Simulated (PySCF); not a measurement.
Gas-phase reaction: GeH3 + 2 Cl → GeCl2 + 3 H

Method: PySCF energies (xtb for GFN2) plus ideal-gas RRHO corrections (1 bar). † marks an energy on the PBE0/def2-TZVP geometry and frequencies; other levels use their own. MP2 freezes the core. Open shells (unrestricted): GeH3 (multiplicity 2), Cl (multiplicity 2), H (multiplicity 2); the rest are closed-shell singlets. GFN2 has no spin-polarisation term. Spin-orbit splitting is ignored; it lowers the true energy and changes the entropy of Cl. Ge: all electrons, no relativistic terms. GeH3: computed as isolated molecules; such fragments, hydroxides, amides, oligomers or adducts are transient or little studied in the gas. MP2 isn't extrapolated to the basis-set limit.

```
level               ΔH°(298 K), kJ
------------------  --------------
GFN2-xTB                       -15
MP2/def2-SVP†                  ___
MP2/def2-TZVPP†                ___
PBE/def2-SVP                   -28
PBE/def2-TZVP†                 ___
LDA/def2-TZVP†                 -37
ωB97M-V/def2-TZVP†               7
```

Q: What belongs in the gaps?

A: 
- MP2/def2-SVP†, ΔH°(298 K), kJ: 25
- MP2/def2-TZVPP†, ΔH°(298 K), kJ: -14
- PBE/def2-TZVP†, ΔH°(298 K), kJ: -31
